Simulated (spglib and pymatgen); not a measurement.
The cell below is in an arbitrary setting: basis, origin, orientation and order of atoms are not standard.

```
CELL_PARAMETERS angstrom
      1.47266    -1.47266    -5.91196
      1.47266     1.47266    -5.91196
     -1.47266    -1.47266    17.73588
ATOMIC_POSITIONS crystal
  Ag 0.93812 0.40692 0.14219
  Ti 0.93812 0.73541 0.47068
  Ti 0.93812 0.07843 0.81370
```

Find the space group, the conventional cell and the occupied Wyckoff positions.

Tetragonal, point group 4/mmm, Pearson symbol tI6; the primitive cell holds 3 atoms. Sites, in one of the equivalent choices of origin:

Space group I4/mmm (No. 139); a = b = 2.9453 Å, c = 11.8239 Å, α = β = γ = 90.00°

| atom | site | symmetry | x | y | z |
|---|---|---|---|---|---|
| Ti | 4e | 4mm | 0.0000 | 0.0000 | 0.3285 |
| Ag | 2a | 4/mmm | 0.0000 | 0.0000 | 0.0000 |

The structure is the DFT-relaxed one (GGA, GGA+U or r2SCAN) of Materials Project entry mp-979115. By spglib and pymatgen, symprec 0.01 Å.
